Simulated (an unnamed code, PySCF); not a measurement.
Molecule: C₄H₁₁N (charge 0, singlet). SMILES: C(C(C)C)N
Structure (B3LYP-D3(BJ)/def2-TZVP (unnamed code) minimum search):
```
C
H 1 1.0982
C 1 1.5275 2 108.15
H 3 1.0891 1 110.93 2 -63.43
H 3 1.0920 4 108.77 1 -122.42
H 3 1.0941 4 107.91 5 -116.60
C 1 1.5279 2 107.95 3 120.60
H 7 1.0915 1 111.08 2 -61.66
H 7 1.0923 8 107.95 1 -122.68
H 7 1.0938 8 107.56 9 -116.06
C 1 1.5305 2 107.18 7 118.92
H 11 1.0947 1 108.75 2 174.88
H 11 1.1002 12 106.69 1 -117.01
N 11 1.4641 12 107.75 13 -121.87
H 14 1.0125 11 110.94 12 54.07
H 14 1.0140 15 107.02 11 -120.47
```

PBE beside other levels, property by property. Cores are frozen in the correlated levels unless marked. UHF or UKS for open shells. No spin-orbit coupling. No relativistic terms. Basis-set limits of correlation are two-point, X^-3; Hartree-Fock from the larger set. The bracket is a focal-point correction in the basis named. Rows marked 298 K are enthalpies with B3LYP-D3(BJ) harmonic zero-point and thermal terms. Enthalpies of formation rest on the atoms' values in the G2/97 table (older ones for B and Si), with no core term in the frozen-core levels. Vertical energies are electronic, to the SCF solution reached for that spin. Frequencies are from the unnamed code or PySCF. The coupled-cluster column (unnamed code) is a level with limits of its own: (a) RI-MP2/CBS(aug-cc-pVTZ,aug-cc-pVQZ)+[CCSD(T)-MP2]/aug-cc-pVTZ; (b) RI-MP2/CBS(cc-pVTZ,cc-pVQZ)+[CCSD(T)-MP2]/cc-pVTZ; (c) CCSD(T)/CBS(cc-pVTZ,cc-pVQZ).

```tsv
property	PBE/def2-TZVPD (unnamed code)	SVWN5/def2-TZVPD (unnamed code)	r2SCAN-D4/def2-TZVPD (unnamed code + dftd4)	PBE0/def2-TZVPD (unnamed code)	coupled cluster	measured
H-N bond dissociation enthalpy, 298 K, to CC(C)C[NH] + H atom (kcal/mol)	94.2	108.3	92.6	94.1	99.3 (c)	-
C-H bond dissociation enthalpy, 298 K, to C[C](C)CN + H atom (kcal/mol)	89.6	100.9	89.6	90.6	97.3 (c)	-
proton affinity at N, enthalpy at 298 K, to CC(C)C[NH3+] (kcal/mol)	219.5	214.0	221.2	221.4	220.8 (c)	-
enthalpy of formation at 298 K by atomisation (kcal/mol)	-40.4	-218.9	-19.3	-23.0	-20.7 (c)	-23.6
C-H bond dissociation enthalpy, 298 K, to CC(C)[CH]N + H atom (kcal/mol)	85.7	96.1	86.1	86.9	92.8 (c)	-
C-C bond dissociation enthalpy, 298 K, to C[CH]C + [CH2]N (kcal/mol)	71.6	88.9	69.8	72.7	81.8 (b)	-
vertical ionisation energy to the doublet (eV)	8.96	9.11	9.02	9.16	9.51 (a)	-
vertical triplet-singlet gap (eV)	5.49	5.55	5.54	5.67	5.83 (a)	-
```

Measured values: CRC Handbook, as tabulated in the package chemicals; they hold spin-orbit effects, and any other conformers, which all levels lack, and core correlation, which the frozen-core levels lack. This is an older compilation, not checked against later work.

As the rows show:
- H-N bond dissociation enthalpy, 298 K, to CC(C)C[NH] + H atom: PBE lies 5.1 kcal/mol below coupled cluster.
- C-H bond dissociation enthalpy, 298 K, to C[C](C)CN + H atom: PBE lies 7.7 kcal/mol below coupled cluster.
- proton affinity at N, enthalpy at 298 K, to CC(C)C[NH3+]: PBE lies 1.3 kcal/mol below coupled cluster.
- enthalpy of formation at 298 K by atomisation: PBE lies 16.8 kcal/mol below the measured value.
- C-H bond dissociation enthalpy, 298 K, to CC(C)[CH]N + H atom: PBE lies 7.1 kcal/mol below coupled cluster.
- C-C bond dissociation enthalpy, 298 K, to C[CH]C + [CH2]N: PBE lies 10.2 kcal/mol below coupled cluster.
- vertical ionisation energy to the doublet: PBE lies 0.55 eV below coupled cluster.
- vertical triplet-singlet gap: PBE lies 0.34 eV below coupled cluster.
